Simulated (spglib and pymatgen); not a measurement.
Film: CaSnF6, Fm-3m (No. 225), a = b = c = 8.4378 Å, α = β = γ = 90.00°.

Substrate: CaF2, Fm-3m (No. 225), a = b = c = 5.5160 Å, α = β = γ = 90.00°; face (111).

Task: How well do low-index faces of CaSnF6 match CaF2 (111)? Give a small common cell within about 3 % in length and 1 % in angle.

Result: This is not unique; one that fits is lattice matching after Zur and McGill, cells up to 250 Å², about 3 % in length and 1 % in angle, strain as put on the film; geometry alone, chemistry at the interface ignored.

| film face | film meshes | substrate meshes | area (Å²) | side 1 (Å) | side 2 (Å) | angle (°) | strain 1 (%) | strain 2 (%) |
|---|---|---|---|---|---|---|---|---|
| (001) | none | – | – | – | – | – | – | – |
| (110) | 4 | 15 | 197.6 | 11.70 | 17.87 | 70.9 | -1.9 | -0.1 |
| (111) | 3 | 7 | 92.2 | 10.32 | 10.32 | 60.0 | -0.1 | -0.1 |
| (211) | none | – | – | – | – | – | – | – |

CaF2: Coordinates from mp-2741 of the Materials Project (computed, not measured).

The structure is the DFT-relaxed one (GGA, GGA+U or r2SCAN) of Materials Project entry mp-8224. Analysis: spglib and pymatgen, 0.01 Å.
